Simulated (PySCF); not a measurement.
One ligand Y is varied and pulled off as a radical: Zn(NH2)1–Y. Gas-phase values, no solvent. One relaxed conformer stands for each flexible species; it need not be the lowest. Multiplicities are imposed; where one is given, others were not computed. Strings in code marks are SMILES.

Quantity: electronic energy of homolysis of the metal–ligand bond (relaxed doublet parts, no counterpoise, zero-point or spin–orbit term), in kJ/mol. HF references are unrestricted for open shells and restricted for singlets.

Level 1: B3LYP/3-21G // TPSS-D3(BJ)/def2-SVP (PySCF)
Level 2: BP86/6-31G* (LANL2DZ on Zn) // TPSS-D3(BJ)/def2-SVP (PySCF)
Level 3: PBE/6-31G* (LANL2DZ on Zn) // TPSS-D3(BJ)/def2-SVP (PySCF)
Level 4: HF/3-21G // TPSS-D3(BJ)/def2-SVP (PySCF)

```
species            level 2  level 3  level 4
-----------------  -------  -------  -------
F: [Zn(NH2)(F)]      495.9    502.7    395.6
Cl: [Zn(NH2)(Cl)]    397.2    403.3    365.0
Br: [Zn(NH2)(Br)]    366.1    371.7    325.5
```

What does level 1 give for each?


- F: [Zn(NH2)(F)]: 599.7
- Cl: [Zn(NH2)(Cl)]: 471.1
- Br: [Zn(NH2)(Br)]: 423.6
